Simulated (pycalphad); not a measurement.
Source of the numbers: pycalphad with the COST 507 light-alloy database (1999); pressure 1 atm. The database dates from 1999; later assessments differ in places, in temperatures and in the compounds included. Amounts are mole fractions of atoms.

Give the equilibrium state of Al-0.24Mn-0.42Mg (at.%) at 750 K.

fcc, fraction 0.989, with 0.08 Mn, 0.42 Mg at.%; AL6MN, fraction 0.011, with 14.3 Mn, no Mg at.%.

Give the equilibrium state of Al-0.24Mn-0.42Mg (at.%) at 725 K.

fcc, fraction 0.976, with 0.06 Mn, 0.43 Mg at.%; AL12MN, fraction 0.024, with 7.7 Mn, no Mg at.%.

Database names, with the compositions (at.%) that they take in these runs: AL6MN: Al 86 Mn 14; AL12MN: Al 92 Mn 8. An entry "none" or "no" means that the model of the phase leaves that element out.
